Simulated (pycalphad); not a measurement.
Source of the numbers: pycalphad with the COST 507 light-alloy database (1999); pressure 1 atm. The data set is of 1999 and partly superseded. Amounts are mole fractions of atoms.

Question: Give the equilibrium state of W-0.7011Ti (wt.%) at 3277 °C.

Answer: bcc, fraction 0.991, with 0.68 Ti wt.%; liquid, fraction 0.009, with 2.9 Ti wt.%.
